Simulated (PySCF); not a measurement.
SMILES N#CCC=O, CAM-B3LYP/def2-SVP optimised geometry. Atoms within 1.6 Å of the plane z = 0.8 Å (x, y, z in Å): N1 (2.19, -0.81, 0.00), C2 (1.04, -0.84, 0.00), C3 (-0.42, -0.84, 0.00), C4 (-1.03, 0.56, 0.00), O5 (-2.19, 0.73, 0.24), H6 (-0.81, -1.40, 0.87), H8 (-0.34, 1.40, -0.25).

Level of theory: CAM-B3LYP/def2-TZVP (PySCF).

Map of the Laplacian of the electron density (e/bohr⁵), clipped to [-1.50, 1.50] on the plane z = 0.8 Å:

```
|###########################|
|###########################|
|###########################|
|###########################|
|###########################|
|###########################|
|###########################|
|###########################|
|###########################|
|######%%%##################|
|#####%@@@%#################|
|#####@@@@%#################|
|#####%@@@%#################|
|######%%%%#################|
|##################%%#######|
|############%%####%%%######|
|###########+#%####%%%######|
|##########- ###############|
|###########################|
|###########################|
|###########################|
|###########################|
|###########################|
|###########################|
|###########################|
|###########################|
|###########################|
```
Scale: ten equal steps from -1.50 (start of ' ') to 0.565 (end of '@'), in the order ' .:-=+*#%@'; x runs from -4.50 to 4.50, y from -4.50 (bottom) to 4.50 (top).
